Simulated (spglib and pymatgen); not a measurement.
Space group P6₃/mmc (No. 194); a = b = 6.922 Å, c = 6.155 Å, α = β = 90.00°, γ = 120.00°

```
atom  site  symmetry       x       y       z
----  ----  --------  ------  ------  ------
V       2a      -3m.  0.0000  0.0000  0.0000
Tl      2d      -6m2  0.6667  0.3333  0.2500
Cl      6h       mm2  0.1627  0.3253  0.2500
```

The cell is strained by +3 % along [111]; perpendicular directions and fractional coordinates are kept.

Q: Which space group has the crystal after this change?

A: Monoclinic, point group 2/m (order 4, from 24), Pearson symbol mS20. (No energy is implied.) Sites in one of the equivalent settings:

Space group C2/c (No. 15); a = 7.0389 Å, b = 11.9895 Å, c = 6.2368 Å, α = 90.00°, β = 91.68°, γ = 90.00°

| atom | site | symmetry | x | y | z |
|---|---|---|---|---|---|
| V | 4a | -1 | 0.0000 | 0.0000 | 0.0000 |
| Tl | 4e | 2 | 0.0000 | 0.3333 | 0.2500 |
| Cl | 8f | 1 | 0.2440 | 0.0813 | 0.2500 |
| Cl | 4e | 2 | 0.0000 | 0.1627 | 0.7500 |

Coordinates from mp-1206817 of the Materials Project (computed, not measured). Analysis: spglib and pymatgen, 0.01 Å.
